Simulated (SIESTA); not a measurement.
Band structure of Tc₃Pt (P1, 4 atoms in the cell).

```
Tc3Pt
1.0
    2.76231     0.00000     0.00000
   -1.38115     2.39223     0.00000
    0.00000     0.00000     8.95574
Tc Pt
3 1
Cartesian
  0.03995   0.01725   0.00333
 -0.01196   1.56409   6.78768
 -0.02936   1.60196   2.10946
  0.00136   0.00634   4.53314
```

Method of the run: GGA PBEsol, numerical atomic orbitals DZP, PseudoDojo PBEsol standard norm-conserving potentials (rewritten from UPF to PSML) (SIESTA 5.4.2).

Settings: XC.functional = GGA; XC.authors = PBEsol; potentials = PseudoDojo PBEsol standard; PAO.BasisSize = DZP; PAO.EnergyShift = 0.005 Ry; MeshCutoff = 400 Ry; kgrid.MonkhorstPack = 8 8 2; OccupationFunction = FD; ElectronicTemperature = 100 meV; MaxSCFIterations = 150; SCF.Mixer.Method = Pulay; SCF.Mixer.Weight = 0.1; SCF.Mixer.History = 8; SCF.DM.Tolerance = 1.0E-04.

The starting cell comes from a database of computed structures (which also holds hypothetical and non-ambient phases and stackings), without a prior relaxation at this level. Its atoms were displaced at random from the sites of space group no. 187. Spin-orbit coupling is off. Spin polarisation is off. Values carry the incompleteness of an atom-centred basis.

Levels in eV from the Fermi level, bands 28 to 33:
```csv
point,28,29,30,31,32,33
Γ,-1.80,-1.57,-1.46,-1.36,-1.16,-1.13
M,-1.21,-0.22,0.09,0.31,0.80,2.58
K,-1.95,-1.43,-0.89,-0.05,0.10,1.61
A,-1.75,-1.52,-1.49,-1.06,-0.97,-0.89
L,-0.52,-0.07,0.65,0.86,1.04,2.19
H,-1.96,-1.40,-0.59,0.12,0.16,1.31
```

Bands cross the Fermi level along this path, so the cell is metallic at this level.

Higher empty bands are left out: an atom-centred basis made for the valence describes them poorly.
